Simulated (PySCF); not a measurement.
Gas-phase reaction: 2 O + H₂ = H₂O₂

Computed with PySCF and rigid-rotor harmonic-oscillator thermochemistry at 1 bar. The comparison is the NASA 1993 polynomial table, which mixes measured and estimated data. † marks an energy on the PBE0/def2-TZVP geometry and frequencies; other levels use their own. CCSD(T) freezes the core. 6-31G* has spherical d functions here. Open shells (unrestricted): O (multiplicity 3); the rest are closed-shell singlets. Spin-orbit splitting is ignored; it lowers the true energy and changes the entropy of O. B3LYP is the form with VWN-RPA correlation. CCSD(T) isn't extrapolated to the basis-set limit.

Levels: a) HF/6-31G*; b) PBE0/def2-SVP†; c) LDA/def2-TZVP†; d) CCSD(T)/def2-TZVPP†; e) B3LYP/def2-TZVP†.

Task: Order the levels by the distance of their ΔH°(298 K) from the table for this reaction, closest first.

Result: b (+12 kJ), e (+25 kJ), d (+41 kJ), c (-248 kJ), a (+492 kJ)

The table gives -635 kJ. The order holds for this reaction alone, and for the 1993 entries, some of which have been revised since.
